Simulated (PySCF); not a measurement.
Gas-phase reaction: AlCl₂OH + AlHCl₂ → Al₂O + 2 HCl + 2 Cl

Energies from PySCF, thermal terms from the rigid-rotor harmonic-oscillator model, ideal gas at 1 bar. S°(298 K) at PBE0/def2-TZVP differs from the NASA 1993 table for Al₂O (+6 J/mol/K); whether the harmonic model or the table's entry is off was not settled. † marks an energy on the PBE0/def2-TZVP geometry and frequencies. MP2 freezes the core. Open shells (unrestricted): Cl (multiplicity 2, electronic degeneracy 6); the rest are closed-shell singlets. Spin-orbit splitting is ignored; it lowers the true energy and changes the entropy of Cl. B3LYP is the form with VWN-RPA correlation. AlCl₂OH, AlHCl₂: computed as isolated molecules; such fragments, hydroxides, amides, oligomers or adducts are transient or little studied in the gas. MP2 isn't extrapolated to the basis-set limit; its ΔH°(298 K) is 987.9 kJ in def2-SVP and 1033.0 kJ in def2-TZVPP. The harmonic model lacks anharmonicity and excited electronic states, which grow with temperature; levels with a mode under 35 cm⁻¹ are left out. Soft modes under 120 cm⁻¹ make the harmonic entropy rough for Al₂O.

ΔH° and ΔS° at 298 K: B3LYP/def2-TZVP† 948 kJ, 356 J/K; BLYP/def2-TZVP† 916 kJ, 356 J/K; MP2/def2-SVP† 988 kJ, 356 J/K; MP2/def2-TZVPP† 1033 kJ, 356 J/K.

### Question
With the heat capacities included, give log10 K (1 bar) at 1000, 1400, 1600, 1800, 2000 K from B3LYP/def2-TZVP†, BLYP/def2-TZVP†, MP2/def2-SVP†, MP2/def2-TZVPP†.

### Answer
| T (K) | B3LYP/def2-TZVP† | BLYP/def2-TZVP† | MP2/def2-SVP† | MP2/def2-TZVPP† |
|---|---|---|---|---|
| 1000 | -30.9 | -29.2 | -33.0 | -35.3 |
| 1400 | -16.8 | -15.6 | -18.3 | -20.0 |
| 1600 | -12.5 | -11.4 | -13.7 | -15.2 |
| 1800 | -9.1 | -8.1 | -10.2 | -11.5 |
| 2000 | -6.3 | -5.5 | -7.4 | -8.6 |
